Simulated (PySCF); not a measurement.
Gas-phase reaction: 2 GaCl₂NH₂ + 3 H₂ ⇌ Ga₂H₆ + 2 NH₂ + 4 Cl

Method: PySCF energies plus ideal-gas RRHO corrections (1 bar). † marks an energy on the PBE0/def2-TZVP geometry and frequencies; other levels use their own. Open shells (unrestricted): NH₂ (multiplicity 2), Cl (multiplicity 2, electronic degeneracy 6); the rest are closed-shell singlets. Spin-orbit splitting is ignored; it lowers the true energy and changes the entropy of Cl. B3LYP is the form with VWN-RPA correlation. Ga: all electrons, no relativistic terms. GaCl₂NH₂, Ga₂H₆: computed as isolated molecules; such fragments, hydroxides, amides, oligomers or adducts are transient or little studied in the gas. The harmonic model lacks anharmonicity and excited electronic states, which grow with temperature; levels with a mode under 35 cm⁻¹ are left out. Soft modes under 120 cm⁻¹ make the harmonic entropy rough for GaCl₂NH₂.

```csv
level,"ΔE electronic, kJ","ΔH°(298 K), kJ","ΔS°(298 K), J/K","ΔG°(1200 K), kJ"
B3LYP/def2-TZVP†,1647,1631,271,1322
BLYP/def2-TZVP†,1646,1630,271,1320
PBE0/def2-TZVP,1691,1675,271,1365
r2SCAN/def2-TZVP†,1705,1689,271,1380
ωB97X-V/def2-TZVP†,1717,1701,271,1392
```
ΔH° is lowest at BLYP/def2-TZVP† and highest at ωB97X-V/def2-TZVP†. No reference value is set beside these.
